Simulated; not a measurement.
Input (wB97M-V/def2-TZVPD):

Input for the program:
```yaml
crystal:
  periodic: [false, false, false]
  atoms:
    - {symbol: C, position_ang: [0.00796722, 0.00263996, -0.47439277]}
    - {symbol: C, position_ang: [-0.01370842, -0.00454233, 0.81624189]}
    - {symbol: H, position_ang: [0.90854605, 0.29524671, -1.00896672]}
    - {symbol: H, position_ang: [-0.87409882, -0.28383251, -1.04212799]}
basis:
  gaussian:
    orbitals: def2-TZVPD
hamiltonian:
  xc: {name: wB97M-V}
magnetization: {spin_polarized: true, initial_magnetization: 2}
```

Output:

```
Functional definition: wB97M-V
integrals: 0.02 GiB planned
450 factors; their error is unknown
integrals: 0.05 GiB planned
166 factors; integrals over basis functions are off by at most 2.5e-5 eV
mean field: 0.34 GiB planned
mean field evaluation 1: about -2097.8935 eV, gradient 2.1e1 eV
mean field evaluation 2: about -2098.8044 eV, gradient 1.6e1 eV
mean field evaluation 4: about -2099.9741 eV, gradient 1.3e0 eV
mean field evaluation 8: about -2100.0190 eV, gradient 8.6e-2 eV
mean field evaluation 16: about -2100.0134 eV, gradient 8.2e-5 eV
mean field -2100.01342008 eV, -77.1740697478 hartree, gradient 3.8e-5 eV, S^2 2.036659; 1 other end points of the search recorded, 0 dependent functions left out
reference -2100.01345538 eV, -77.1740710450 hartree; 8, 6 occupied and 84, 86 virtual orbitals, 450 factors
Total energy: -2100.01345538 eV, -77.1740710450 hartree
```

This state (charge 0, triplet) is run at the relaxed geometry of the species with charge 0 and multiplicity 1, and is a spin state other than that species' own.
